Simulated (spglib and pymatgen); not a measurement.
## Li$_{3}$CuS$_{2}$: a form to analyse

An unreduced description of a crystal follows.

```cif
data_Cu2Li6S4
_chemical_formula_sum 'Cu2 Li6 S4'
_space_group_name_H-M_alt 'P 1'
_space_group_IT_number 1
_cell_length_a 11.19867
_cell_length_b 6.95831
_cell_length_c 10.96258
_cell_angle_alpha 87.255
_cell_angle_beta 59.285
_cell_angle_gamma 143.581
loop_
_space_group_symop_operation_xyz
  'x, y, z'
loop_
_atom_site_label
_atom_site_type_symbol
_atom_site_fract_x
_atom_site_fract_y
_atom_site_fract_z
_atom_site_occupancy
Cu1 Cu 0.12148 0.54955 0.90322 1
Cu2 Cu 0.62148 0.04955 0.40322 1
Li1 Li 0.37148 0.29955 0.15322 1
Li2 Li 0.87148 0.79955 0.65322 1
Li3 Li 0.10705 0.29955 0.15322 1
Li4 Li 0.60705 0.79955 0.65322 1
Li5 Li 0.63591 0.29955 0.15322 1
Li6 Li 0.13591 0.79955 0.65322 1
S1 S 0.53253 0.36582 0.63113 1
S2 S 0.94417 0.23328 0.67531 1
S3 S 0.29879 0.86582 0.13113 1
S4 S 0.71043 0.73328 0.17531 1
```

### Question
What is the symmetry of this crystal? Give space group, standard cell and sites.

### Answer
Orthorhombic, point group mmm, Pearson symbol oI24; the primitive cell holds 12 atoms. Sites, in one of the equivalent choices of origin:

Space group Ibam (No. 72); a = 5.6905 Å, b = 11.1987 Å, c = 5.9900 Å, α = 90.00°, β = 90.00°, γ = 90.00°

```csv
atom,site,symmetry,x,y,z
Li,8g,.2.,0.0000,0.2356,0.2500
Li,4b,222,0.0000,0.5000,0.2500
Cu,4c,..2/m,0.0000,0.0000,0.0000
S,8j,..m,0.2279,0.3669,0.0000
```

Coordinates from mp-1177695 of the Materials Project (computed, not measured). Analysis: spglib and pymatgen, 0.01 Å.
